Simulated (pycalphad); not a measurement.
## Phase fractions of Mn-1.56Mg (at.%)

Source of the numbers: pycalphad with the COST 507 light-alloy database (1999); pressure 1 atm. No gas phase is included, though pure Mg would boil below 1530 K. The data set is of 1999 and partly superseded. Phase fractions are per mole of atoms. Kinetics are ignored, which matters at the lower temperatures.

```tsv
T (K)	LIQUID	BCC_A2	FCC_A1	CUB_A13	CBCC_A12	HCP_A3
1530	1.000	-	-	-	-	-
1450	0.239	0.761	-	-	-	-
1370	0.015	-	0.985	-	-	-
1290	0.015	-	-	0.985	-	-
1210	0.015	-	-	0.985	-	-
1130	0.016	-	-	0.984	-	-
1050	0.016	-	-	0.984	-	-
970	0.016	-	-	-	0.984	-
890	-	-	-	-	0.984	0.016
810	-	-	-	-	0.984	0.016
730	-	-	-	-	0.984	0.016
650	-	-	-	-	0.984	0.016
570	-	-	-	-	0.984	0.016
490	-	-	-	-	0.984	0.016
410	-	-	-	-	0.984	0.016
```

FCC_A1 is fcc; BCC_A2 is bcc; HCP_A3 is hcp; CBCC_A12 is α-Mn; CUB_A13 is β-Mn.
